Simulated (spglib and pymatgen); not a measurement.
Space group P-1 (No. 2); a = 6.9238 Å, b = 7.2600 Å, c = 10.9957 Å, α = 105.02°, β = 107.43°, γ = 93.38°

```csv
atom,site,symmetry,x,y,z
Ho,2i,1,0.6474,0.1190,0.7308
Ho,2i,1,0.6110,0.3448,0.2316
Mo,2i,1,0.2675,0.1868,0.8662
Mo,2i,1,0.2253,0.4072,0.3713
Br,2i,1,0.7398,0.0079,0.4824
Br,2i,1,0.8071,0.2836,0.0188
O,2i,1,0.3337,0.2723,0.0422
O,2i,1,0.0032,0.8693,0.2069
O,2i,1,0.6266,0.6450,0.2020
O,2i,1,0.6032,0.0189,0.1819
O,2i,1,0.0442,0.6494,0.6737
O,2i,1,0.2841,0.5877,0.2987
O,2i,1,0.3267,0.4941,0.5492
O,2i,1,0.3447,0.2051,0.2977
```

Problem. Which lines does a powder of this crystal give with Co Kα radiation (λ = 1.79026 Å)?

Solution. Simulated powder pattern, Co Kα, λ = 1.79026 Å (kinematic, ideal powder, no thermal factors, no anomalous dispersion; the 30 strongest lines at most, above 1 %, up to 2θ = 90°):

```tsv
2θ (°)	d (Å)	I/Imax (%)	hkl
15.75	6.533	40	(100)
20.01	5.152	5.7	(1 -1 0)
20.55	5.019	23	(002)
28.22	3.672	6.7	(-1 1 2)
28.65	3.618	100	(0 -2 1)
29.90	3.470	47	(102)
31.81	3.266	21	(200)
32.32	3.216	6.3	(1 -2 1)
32.85	3.166	19	(-2 1 1)
34.66	3.005	21	(2 1 -2)
35.81	2.911	15	(-2 1 2)
36.47	2.861	23	(-1 1 3)
37.97	2.751	11	(2 1 -3)
38.60	2.708	26	(1 1 -4)
41.42	2.531	9.7	(-2 1 3)
41.45	2.529	15	(121)+(022)
41.80	2.509	6.1	(004)
42.32	2.480	8.7	(1 -2 3)
42.49	2.470	9.7	(2 -2 1)
43.76	2.402	10	(2 1 -4)+(202)
45.94	2.294	8.9	(-1 1 4)
47.25	2.234	5.8	(-3 1 1)+(1 -3 2)
49.90	2.122	7.7	(104)
53.94	1.974	6.6	(-2 3 1)
54.41	1.958	5.7	(-1 3 2)
55.94	1.908	9.7	(2 3 -3)
59.07	1.816	11	(1 3 -5)
59.32	1.809	13	(0 -4 2)
61.43	1.753	6.4	(-1 3 3)
67.86	1.604	5.6	(-3 0 6)
```

The structure is the DFT-relaxed one (GGA, GGA+U or r2SCAN) of Materials Project entry mp-1193901. Worked out with spglib and pymatgen to 0.01 Å.
